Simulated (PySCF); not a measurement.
Gas-phase reaction: Ga₂H₆ + 2 CCl₂ + 2 Ga(CH₃)₃ = 4 Ga(CH₃)₂Cl

Method: PySCF energies plus ideal-gas RRHO corrections (1 bar). † marks an energy on the PBE0/def2-TZVP geometry and frequencies; other levels use their own. CCSD(T) freezes the core. All species are closed-shell singlets. Ga: all electrons, no relativistic terms. Methyl groups turn as free rotors in Ga(CH₃)₃, Ga(CH₃)₂Cl. Ga₂H₆, Ga(CH₃)₂Cl: computed as isolated molecules; such fragments, hydroxides, amides, oligomers or adducts are transient or little studied in the gas. CCSD(T) isn't extrapolated to the basis-set limit. The harmonic model lacks anharmonicity and excited electronic states, which grow with temperature; levels with a mode under 35 cm⁻¹ are left out. Warning, large T1 diagnostic: CCl₂ (CCSD(T)/def2-SVP†).

| level | ΔE electronic, kJ | ΔH°(298 K), kJ | ΔS°(298 K), J/K | ΔG°(800 K), kJ |
|---|---|---|---|---|
| BLYP/def2-TZVP† | -1314 | -1246 | -118 | -1148 |
| CCSD(T)/def2-SVP† | -1428 | -1360 | -118 | -1262 |
| M06-2X/def2-TZVP† | -1463 | -1395 | -118 | -1297 |
| PBE/def2-SVP | -1377 | -1311 | -121 | -1211 |
| PBE0/def2-QZVP† | -1407 | -1340 | -118 | -1242 |
| ωB97M-V/def2-TZVP† | -1397 | -1329 | -118 | -1231 |
| ωB97X-V/def2-TZVP† | -1413 | -1345 | -118 | -1247 |
ΔH° is lowest at M06-2X/def2-TZVP† and highest at BLYP/def2-TZVP†. No reference value is set beside these.
